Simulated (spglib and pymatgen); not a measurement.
## Nb$_{4}$Zn$_{2}$C: one structure

Nb₄Zn₂C: cubic, a = 11.9502 Å, b = 11.9502 Å, c = 11.9502 Å, α = 90.00°, β = 90.00°, γ = 90.00°.

Give the spacings of the planes (0 3 -2) and (332) and the angle between them.

d(0 3 -2) = 3.314 Å, d(332) = 2.548 Å, angle between normals 72.8°; both lie in the zone [4 -2 -3].

Compute d for (1 2 -1) and (0 -1 1) and their interplanar angle.

d(1 2 -1) = 4.879 Å, d(0 -1 1) = 8.450 Å, angle between normals 150.0°; both lie in the zone [1 -1 -1].

Give the spacings of the planes (013) and (3 3 -2) and the angle between them.

d(013) = 3.779 Å, d(3 3 -2) = 2.548 Å, angle between normals 101.7°; both lie in the zone [-11 9 -3].

The structure is the DFT-relaxed one (GGA, GGA+U or r2SCAN) of Materials Project entry mp-505525. Analysis: spglib and pymatgen, 0.01 Å.
